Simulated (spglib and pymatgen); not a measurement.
This cell was written in a non-standard basis with a shifted origin.

```xyz
10
Lattice="0.0000 -4.1659 4.1659 4.1659 0.0000 0.0000 -4.1659 4.1659 4.1659" Properties=species:S:1:pos:R:3 pbc="T T T"
H     -1.1199     2.2879     2.6572
H      3.0460    -1.8780     2.6572
Sn     0.9630     0.2049     0.5743
Sn     0.9630     0.2049     4.7402
Ti     0.9630     2.2879     2.6572
Ti    -1.1199     0.2049     2.6572
Ti    -1.1199     0.2049     6.8232
Ti     0.9630    -1.8780     2.6572
Ti    -1.1199     2.2879     4.7402
Ti    -1.1199    -1.8780     4.7402
```

Q: What is the symmetry of this crystal? Give space group, standard cell and sites.

A: Cubic, point group m-3m, Pearson symbol cP5, anti-perovskite structure; the primitive cell holds 5 atoms. Sites, in one of the equivalent choices of origin:

Space group Pm-3m (No. 221); a = b = c = 4.1659 Å, α = β = γ = 90.00°

| atom | site | symmetry | x | y | z |
|---|---|---|---|---|---|
| Ti | 3c | 4/mm.m | 0.0000 | 0.5000 | 0.5000 |
| Sn | 1a | m-3m | 0.0000 | 0.0000 | 0.0000 |
| H | 1b | m-3m | 0.5000 | 0.5000 | 0.5000 |

The structure is the DFT-relaxed one (GGA, GGA+U or r2SCAN) of Materials Project entry mp-644483. By spglib and pymatgen, symprec 0.01 Å.
